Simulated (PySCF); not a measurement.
Gas-phase reaction: GeF2 + Ge2H6 ⇌ GeH2F2 + 2 GeH2

Computed with PySCF and rigid-rotor harmonic-oscillator thermochemistry at 1 bar. † marks an energy on the PBE0/def2-TZVP geometry and frequencies; other levels use their own. CCSD(T) freezes the core. 6-31G* has spherical d functions here. All species are closed-shell singlets. Ge: all electrons, no relativistic terms. GeH2F2, GeH2: computed as isolated molecules; such fragments, hydroxides, amides, oligomers or adducts are transient or little studied in the gas. CCSD(T) isn't extrapolated to the basis-set limit.

```csv
level,"ΔH°(298 K), kJ"
BLYP/def2-TZVP†,301
CCSD(T)/def2-TZVPP†,320
HF/6-31G*,(withheld)
HF/def2-TZVP†,263
M06-2X/def2-TZVP†,(withheld)
PBE/def2-SVP,334
PBE/def2-TZVP†,(withheld)
PBE0/def2-TZVP,(withheld)
```

Question: Complete the blanks.

Answer: 
- HF/6-31G*, ΔH°(298 K), kJ: 267
- M06-2X/def2-TZVP†, ΔH°(298 K), kJ: 296
- PBE/def2-TZVP†, ΔH°(298 K), kJ: 335
- PBE0/def2-TZVP, ΔH°(298 K), kJ: 332
